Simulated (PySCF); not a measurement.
Gas-phase reaction: GeF2 + 6 GeHF3 → 2 GeH3 + 5 GeF4

Method: PySCF energies (xtb for GFN2) plus ideal-gas RRHO corrections (1 bar). † marks an energy on the PBE0/def2-TZVP geometry and frequencies; other levels use their own. MP2 freezes the core. Open shells (unrestricted): GeH3 (multiplicity 2); the rest are closed-shell singlets. GFN2 has no spin-polarisation term. Ge: all electrons, no relativistic terms. GeHF3, GeH3: computed as isolated molecules; such fragments, hydroxides, amides, oligomers or adducts are transient or little studied in the gas. MP2 isn't extrapolated to the basis-set limit.

PBE/def2-SVP gives ΔH°(298 K) = 338 kJ.

### Question
What do GFN2-xTB, PBE0/def2-SVP†, MP2/def2-SVP† give?

### Answer
GFN2-xTB: 821 kJ; PBE0/def2-SVP†: 320 kJ; MP2/def2-SVP†: 270 kJ. For scale, ΔH°(298 K) is 338 kJ at this level, 339 kJ at ωB97M-V/def2-TZVP†, and runs from 230 to 821 kJ over the 20 levels computed († marks an energy on the PBE0/def2-TZVP geometry).
